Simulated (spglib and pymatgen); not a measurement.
# Sr$_{5}$Tl$_{3}$ structure problem

Sr5Tl3: tetragonal, a = 8.9917 Å, b = 8.9917 Å, c = 15.8166 Å, α = 90.00°, β = 90.00°, γ = 90.00°.

Q: Give the spacings of the planes (1 -2 1) and (312) and the angle between them.

A: d(1 -2 1) = 3.897 Å, d(312) = 2.676 Å, angle between normals 77.7°; both lie in the zone [-5 1 7].

Q: Give the spacings of the planes (-2 3 2) and (102) and the angle between them.

A: d(-2 3 2) = 2.378 Å, d(102) = 5.938 Å, angle between normals 97.1°; both lie in the zone [2 2 -1].

Q: Compute d for (2 3 -2) and (3 -1 2) and their interplanar angle.

A: d(2 3 -2) = 2.378 Å, d(3 -1 2) = 2.676 Å, angle between normals 82.3°; both lie in the zone [4 -10 -11].

Coordinates from mp-1106120 of the Materials Project (computed, not measured). (spglib and pymatgen; tolerance 0.01 Å.)
